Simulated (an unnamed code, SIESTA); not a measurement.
# Code comparison for Hf2Al3Au (P1, 6 atoms in the cell)

Self-consistent single point.

```yaml
crystal:
  lattice:
    - [2.64712, 1.52832, 4.24390]
    - [-2.64712, 1.52832, 4.24390]
    - [0.00000, -3.05663, 4.24390]
  atoms:
    - { symbol: Hf, position: [0.36873, 0.38882, 0.36780] }
    - { symbol: Hf, position: [0.61972, 0.61777, 0.63432] }
    - { symbol: Al, position: [0.46640, 0.01534, 0.00743] }
    - { symbol: Al, position: [0.01212, 0.49087, 0.00192] }
    - { symbol: Al, position: [0.02044, 0.97366, 0.51796] }
    - { symbol: Au, position: [0.01258, 0.01354, 0.97057] }
```

Shared settings, as the unnamed code writes them: kpoints.mp_grid.grid = 4 4 4; magnetization.spin_orbit = true; scf.occupations.method = gaussian; scf.occupations.width = 0.2 eV. Potentials and cutoffs stand in the table.

```
code                                                                                                                                                               model  pressure (GPa)  largest force (eV/Å)       cutoff
------  ----------------------------------------------------------------------------------------------------------------------------------------------------------------  --------------  --------------------  -----------
unnamed                                                                                                         PBEsol with spin-orbit coupling, PAW files made with PBE            0.23                 2.356       420 eV
SIESTA  GGA PBEsol with spin-orbit coupling, numerical atomic orbitals TZP, PseudoDojo PBEsol fully relativistic norm-conserving potentials (rewritten from UPF to PSML)               –                 2.400  grid 350 Ry
```

Size of the force on each atom (eV/Å): Sizes of forces hide their directions.

| code | Hf1 | Hf2 | Al3 | Al4 | Al5 | Au6 |
|---|---|---|---|---|---|---|
| unnamed code | 0.507 | 0.596 | 2.356 | 1.294 | 1.423 | 1.394 |
| SIESTA | 0.540 | 0.658 | 2.400 | 1.350 | 1.399 | 1.427 |

A dash marks a value that a program does not give, or that is left out as unsure.

The spread over the programs that give each value: largest force within 0.044 eV/Å.

SIESTA uses small atom-centred bases, whose incompleteness enters pressures, forces and empty levels differently from a plane-wave cutoff.

The starting cell comes from a database of computed structures (which also holds hypothetical and non-ambient phases and stackings), without a prior relaxation at this level. Its atoms were displaced at random from the sites of space group no. 166.

Keys are those of the unnamed code.
